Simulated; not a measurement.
The pair A = AsH3 (SMILES [AsH3]) (first 4 atoms), B = CH5N (SMILES CN); geometry from B3LYP-D3(BJ)/def2-TZVP.
(charge 0, multiplicity 1):
```tsv
atom	x (Å)	y (Å)	z (Å)
As	0.3298	0.0029	0.6563
H	-0.5985	1.2080	0.6469
H	0.9495	0.4004	-0.6911
H	1.4081	0.7450	1.4321
C	0.4776	-0.5792	4.3173
N	-0.6355	0.1115	3.6678
H	1.3530	0.0718	4.3141
H	0.7328	-1.4675	3.7375
H	0.2885	-0.8900	5.3528
H	-0.8782	0.9598	4.1647
H	-1.4626	-0.4723	3.6479
```

Correlated levels freeze the cores. Filled d and f shells under p-block atoms count as core. MP2 and its Hartree–Fock in aug-cc-pVTZ are density fitted.

Codes used: the program with Gaussian orbitals. Each number belongs to the level named beside it.

The counterpoise-corrected interaction energy is E(AB) − E(A in the pair's basis) − E(B in the pair's basis). Total energies (hartree):

| level | AB | A in the pair's basis | B in the pair's basis |
|---|---|---|---|
| HF/aug-cc-pVDZ | -2331.1310392 | -2235.9005106 | -95.2309991 |
| MP2/aug-cc-pVDZ | -2331.6099445 | -2236.0324038 | -95.5740216 |
| HF/aug-cc-pVTZ | -2331.2284929 | -2235.9735145 | -95.2555083 |
| MP2/aug-cc-pVTZ | -2331.8055195 | -2236.1341586 | -95.6672697 |
| CCSD(T)/aug-cc-pVDZ | -2331.6823049 | -2236.0650931 | -95.6140639 |

Task: Work out the counterpoise-corrected interaction energy at the basis-set limit: extrapolate the MP2 correlation part as X⁻³, take Hartree–Fock from the larger set, and add the CCSD(T) − MP2 difference of aug-cc-pVDZ.

Result: 
1. Differences (1 hartree = 627.509 kcal/mol): HF/aug-cc-pVDZ 0.295; MP2/aug-cc-pVDZ -2.208; HF/aug-cc-pVTZ 0.333; MP2/aug-cc-pVTZ -2.567; CCSD(T)/aug-cc-pVDZ -1.975.
2. Correlation parts, MP2 less HF: -2.504 in aug-cc-pVDZ (X = 2), -2.900 in aug-cc-pVTZ (X = 3).
3. Limit (3³·(-2.900) − 2³·(-2.504))/(3³ − 2³) = -3.067; with HF/aug-cc-pVTZ it gives -2.734.
4. CCSD(T) less MP2 in aug-cc-pVDZ: 0.233.
Result: -2.50 kcal/mol, against -2.21 at MP2/aug-cc-pVDZ. It is an estimate of this method's limit, not of the exact value.
